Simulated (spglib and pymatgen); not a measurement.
An unreduced description of a crystal follows.

```yaml
crystal:
  lattice:
    - [4.38185, 2.74746, 2.64078]
    - [3.43392, 5.23919, -11.14876]
    - [2.70305, 7.41465, -5.81434]
  atoms:
    - { symbol: Cs, position: [0.95680, 0.58242, 0.48486] }
    - { symbol: Cs, position: [0.45680, 0.08242, 0.48486] }
    - { symbol: Cs, position: [0.37346, 0.66575, 0.65153] }
    - { symbol: Cs, position: [0.54013, 0.49908, 0.31820] }
    - { symbol: Pt, position: [0.04013, 0.99908, 0.31820] }
    - { symbol: Pt, position: [0.87346, 0.16575, 0.65153] }
```

**Question.** What is the symmetry of this crystal? Give space group, standard cell and sites.

**Answer.** Hexagonal, point group 6/mmm, Pearson symbol hP6; the primitive cell holds 6 atoms. Sites, in one of the equivalent choices of origin:

Space group P6₃/mmc (No. 194); a = b = 5.807 Å, c = 7.897 Å, α = β = 90.00°, γ = 120.00°

```tsv
atom	site	symmetry	x	y	z
Cs	2d	-6m2	0.6667	0.3333	0.2500
Cs	2a	-3m.	0.0000	0.0000	0.0000
Pt	2c	-6m2	0.3333	0.6667	0.2500
```

The structure is the DFT-relaxed one (GGA, GGA+U or r2SCAN) of Materials Project entry mp-13548. Analysis: spglib and pymatgen, 0.01 Å.
